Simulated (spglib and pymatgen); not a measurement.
```yaml
crystal:
  lattice:
    - [-11.66037, 2.81397, 2.74694]
    - [11.66037, -2.81397, 2.74694]
    - [11.66037, 2.81397, -2.74694]
  atoms:
    - { symbol: Sr, position: [0.47930, 0.65300, 0.13330] }
    - { symbol: Sr, position: [0.51970, 0.34600, 0.86670] }
    - { symbol: Sr, position: [0.47930, 0.84600, 0.32630] }
    - { symbol: Sr, position: [0.51970, 0.15300, 0.67370] }
    - { symbol: La, position: [0.50200, 0.50200, 0.00000] }
    - { symbol: La, position: [0.50200, 0.00200, 0.50000] }
    - { symbol: Ga, position: [0.04090, 0.22060, 0.32030] }
    - { symbol: Ga, position: [0.90030, 0.72060, 0.67970] }
    - { symbol: Cu, position: [0.00430, 0.08010, 0.07880] }
    - { symbol: Cu, position: [0.00130, 0.92550, 0.92120] }
    - { symbol: Cu, position: [0.00430, 0.42550, 0.42420] }
    - { symbol: Cu, position: [0.00130, 0.58010, 0.57580] }
    - { symbol: O, position: [0.50010, 0.37470, 0.62540] }
    - { symbol: O, position: [0.74930, 0.87470, 0.37460] }
    - { symbol: O, position: [0.50280, 0.32230, 0.32050] }
    - { symbol: O, position: [0.00180, 0.18230, 0.67950] }
    - { symbol: O, position: [0.50280, 0.68230, 0.68050] }
    - { symbol: O, position: [0.00180, 0.82230, 0.31950] }
    - { symbol: O, position: [0.50380, 0.81880, 0.81880] }
    - { symbol: O, position: [0.00000, 0.68500, 0.18120] }
    - { symbol: O, position: [0.50380, 0.18500, 0.18500] }
    - { symbol: O, position: [0.00000, 0.31880, 0.81500] }
    - { symbol: O, position: [0.08750, 0.71420, 0.72950] }
    - { symbol: O, position: [0.98470, 0.35800, 0.27050] }
    - { symbol: O, position: [0.08750, 0.85800, 0.87330] }
    - { symbol: O, position: [0.98470, 0.21420, 0.12670] }
```

Question: Reduce this cell to its standard setting and name the space group.

Answer: Orthorhombic, point group mm2, Pearson symbol oI52; the primitive cell holds 26 atoms. Sites, in one of the equivalent choices of origin:

Space group Ima2 (No. 46); a = 23.321 Å, b = 5.628 Å, c = 5.494 Å, α = β = γ = 90.00°

| atom | site | symmetry | x | y | z |
|---|---|---|---|---|---|
| Sr | 8c | 1 | 0.1535 | 0.4798 | 0.0005 |
| La | 4a | ..2 | 0.0000 | 0.0000 | 0.4980 |
| Ga | 4b | m.. | 0.7500 | 0.0703 | 0.0294 |
| Cu | 8c | 1 | 0.0773 | 0.5015 | 0.4972 |
| O | 4b | m.. | 0.7500 | 0.1246 | 0.3753 |
| O | 8c | 1 | 0.5700 | 0.2495 | 0.2477 |
| O | 8c | 1 | 0.0669 | 0.2481 | 0.2481 |
| O | 8c | 1 | 0.1781 | 0.4486 | 0.4639 |

The structure is the DFT-relaxed one (GGA, GGA+U or r2SCAN) of Materials Project entry mp-541332. By spglib and pymatgen, symprec 0.01 Å.
